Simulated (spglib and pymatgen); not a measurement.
The cell below is in an arbitrary setting: basis, origin, orientation and order of atoms are not standard.

```
CELL_PARAMETERS angstrom
      8.20212     0.00000     5.73233
     -8.20212     8.20212     0.00000
      0.00000     0.00000     5.73233
ATOMIC_POSITIONS crystal
  F  0.60782 0.68743 0.27189
  F  0.18302 0.18743 0.19669
  F  0.60782 0.18743 0.77189
  F  0.03262 0.11223 0.84709
  F  0.18302 0.68743 0.69669
  F  0.60782 0.11223 0.27189
  F  0.03262 0.61223 0.34709
  F  0.60782 0.61223 0.77189
  O  0.10782 0.89983 0.85558
  O  0.10782 0.39983 0.68820
  O  0.10782 0.89983 0.35558
  O  0.10782 0.39983 0.18820
  Pb 0.88389 0.39983 0.18944
  Pb 0.33175 0.12376 0.35434
  Pb 0.33175 0.62376 0.24158
  Pb 0.33175 0.39983 0.74158
  Pb 0.88389 0.89983 0.30220
  Pb 0.33175 0.89983 0.85434
  Pb 0.88389 0.67590 0.80220
  Pb 0.88389 0.17590 0.68944
```

Question: Determine the space group and list the independent atoms.

Answer: Tetragonal, point group 4/mmm, Pearson symbol tP20; the primitive cell holds 20 atoms. Sites, in one of the equivalent choices of origin:

Space group P4₂/nmc, origin choice 1 (No. 137); a = b = 8.2021 Å, c = 5.7323 Å, α = β = γ = 90.00°

| atom | site | symmetry | x | y | z |
|---|---|---|---|---|---|
| Pb | 8g | .m. | 0.2761 | 0.0000 | 0.3064 |
| O | 4d | 2mm. | 0.5000 | 0.0000 | 0.0837 |
| F | 8f | ..2 | 0.2124 | 0.2124 | 0.0000 |

Structure: Materials Project mp-27355, relaxed with DFT. By spglib and pymatgen, symprec 0.01 Å.
